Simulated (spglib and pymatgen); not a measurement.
## Tm(FeGe)6 structure problem

```cif
data_Fe36Ge36Tm6
_chemical_formula_sum 'Tm6 Fe36 Ge36'
_space_group_name_H-M_alt 'Immm'
_space_group_IT_number 71
_space_group_name_Hall '-I 2 2'
_cell_length_a 5.13193
_cell_length_b 8.10773
_cell_length_c 26.54699
_cell_angle_alpha 90.000
_cell_angle_beta 90.000
_cell_angle_gamma 90.000
loop_
_atom_site_label
_atom_site_type_symbol
_atom_site_symmetry_multiplicity
_atom_site_Wyckoff_symbol
_atom_site_fract_x
_atom_site_fract_y
_atom_site_fract_z
_atom_site_occupancy
Tm1 Tm 4 j 0.50000 0.00000 0.16780 1
Tm2 Tm 2 a 0.00000 0.00000 0.00000 1
Fe1 Fe 4 h 0.00000 0.25020 0.50000 1
Fe2 Fe 8 k 0.25000 0.25000 0.25000 1
Fe3 Fe 8 l 0.00000 0.24990 0.16650 1
Fe4 Fe 16 o 0.24990 0.24980 0.08340 1
Ge1 Ge 4 j 0.50000 0.00000 0.05540 1
Ge2 Ge 4 i 0.00000 0.00000 0.44470 1
Ge3 Ge 4 i 0.00000 0.00000 0.11220 1
Ge4 Ge 4 j 0.00000 0.50000 0.11050 1
Ge5 Ge 4 i 0.00000 0.00000 0.22320 1
Ge6 Ge 4 j 0.00000 0.50000 0.22040 1
Ge7 Ge 4 g 0.00000 0.34570 0.00000 1
Ge8 Ge 8 l 0.00000 0.15350 0.33360 1
```

### Question
Which lines does a powder of this crystal give with Fe Kα radiation (λ = 1.93735 Å)?

### Answer
Simulated powder pattern, Fe Kα, λ = 1.93735 Å (kinematic, ideal powder, no thermal factors, no anomalous dispersion; the 30 strongest lines at most, above 1 %, up to 2θ = 90°):

| 2θ (°) | d (Å) | I/Imax (%) | hkl |
|---|---|---|---|
| 14.35 | 7.754 | 12 | (011) |
| 27.18 | 4.122 | 6.1 | (112) |
| 37.76 | 2.994 | 6.3 | (123) |
| 42.23 | 2.689 | 15 | (031) |
| 44.36 | 2.566 | 37 | (200) |
| 44.52 | 2.557 | 73 | (109) |
| 47.43 | 2.409 | 11 | (035) |
| 48.61 | 2.353 | 20 | (132) |
| 51.01 | 2.250 | 18 | (134) |
| 51.75 | 2.220 | 52 | (206) |
| 51.94 | 2.212 | 25 | (0 0 12) |
| 52.22 | 2.201 | 8.4 | (037) |
| 53.07 | 2.168 | 51 | (220) |
| 53.21 | 2.163 | 100 | (129) |
| 57.10 | 2.027 | 36 | (040) |
| 59.67 | 1.947 | 35 | (226) |
| 59.84 | 1.942 | 18 | (0 2 12) |
| 59.91 | 1.940 | 13 | (138) |
| 62.91 | 1.856 | 9.6 | (231) |
| 63.38 | 1.844 | 8.9 | (143) |
| 66.08 | 1.777 | 7.1 | (1 3 10) |
| 66.95 | 1.756 | 8.2 | (235) |
| 70.88 | 1.671 | 7.0 | (237) |
| 75.15 | 1.588 | 8.1 | (149) |
| 80.66 | 1.497 | 6.9 | (246) |
| 81.38 | 1.486 | 5.1 | (1 3 14) |
| 81.78 | 1.480 | 14 | (309) |
| 82.11 | 1.475 | 6.9 | (0 0 18) |
| 88.35 | 1.390 | 26 | (329) |
| 88.68 | 1.386 | 13 | (0 2 18) |

The structure is the DFT-relaxed one (GGA, GGA+U or r2SCAN) of Materials Project entry mp-1197758. Worked out with spglib and pymatgen to 0.01 Å.
